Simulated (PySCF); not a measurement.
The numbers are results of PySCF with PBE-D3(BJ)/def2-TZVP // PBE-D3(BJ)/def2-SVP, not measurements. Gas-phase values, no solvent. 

Reference species: [B(F)3(NH3)] (neutral, multiplicity 1).

```
Quantity         Result
-------------  --------
dipole moment    6.00 D
LUMO           -1.08 eV
HOMO–LUMO gap   7.03 eV
```

Changed species: [B(F)3(N(CH3)3)] (adduct with N(CH3)3; the reference has adduct with NH3).

Q: What does the change do to the dipole moment, LUMO and HOMO–LUMO gap?

A: the dipole moment falls by 0.28 D, to 5.72 D; the LUMO rises by 0.89 eV, to -0.19 eV; the HOMO–LUMO gap goes up by 0.56 eV, to 7.59 eV.
